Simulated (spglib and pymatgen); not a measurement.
```cif
data_B8Nb4Ni4
_chemical_formula_sum 'Nb4 Ni4 B8'
_space_group_name_H-M_alt 'Pnma'
_space_group_IT_number 62
_space_group_name_Hall '-P 2ac 2n'
_cell_length_a 6.04931
_cell_length_b 3.12886
_cell_length_c 8.21035
_cell_angle_alpha 90.000
_cell_angle_beta 90.000
_cell_angle_gamma 90.000
loop_
_atom_site_label
_atom_site_type_symbol
_atom_site_symmetry_multiplicity
_atom_site_Wyckoff_symbol
_atom_site_fract_x
_atom_site_fract_y
_atom_site_fract_z
_atom_site_occupancy
Nb1 Nb 4 c 0.13222 0.25000 0.86730 1
Ni1 Ni 4 c 0.49898 0.25000 0.11514 1
B1 B 4 c 0.24124 0.25000 0.57687 1
B2 B 4 c 0.17091 0.25000 0.16704 1
```

Problem. Do the factor-group analysis of the Γ-point phonons.

Solution. Point group mmm, 16 atoms in the primitive cell, 48 modes. Γ = 8Ag + 4B1g + 8B2g + 4B3g + 4Au + 8B1u + 4B2u + 8B3u. Acoustic: B1u + B2u + B3u. IR active: 7B1u + 3B2u + 7B3u. Raman active: 8Ag + 4B1g + 8B2g + 4B3g. Silent: 4Au. (Labels as in phonopy's character tables, standard setting.)

The structure is the DFT-relaxed one (GGA, GGA+U or r2SCAN) of Materials Project entry mp-1188857. (spglib and pymatgen; tolerance 0.01 Å.)
